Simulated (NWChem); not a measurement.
|  | SMILES | formula | geometry optimised at |
|---|---|---|---|
| A | [SiH3][Te]Cl | SiH3TeCl | PBE0/def2-SVP |
| B | O[Te][GeH3] | GeH4TeO | PBE0/def2-SVP |
| C | C=[CH][SnH2][CH3] | C3H8Sn | PBE0/def2-SVP |
| D | [CH3][Zr]([CH3])=[NH] | C2H7NZr | PBE0/def2-SVP |

Question: Rank by dipole moment, lowest first, as NWChem gives it at B3LYP/def2-SVP; def2 core potentials past Kr. Flexible species stand in one conformer each, which need not be the lowest.

Answer: C (0.71 D), B (1.70 D), A (2.12 D), D (3.71 D)
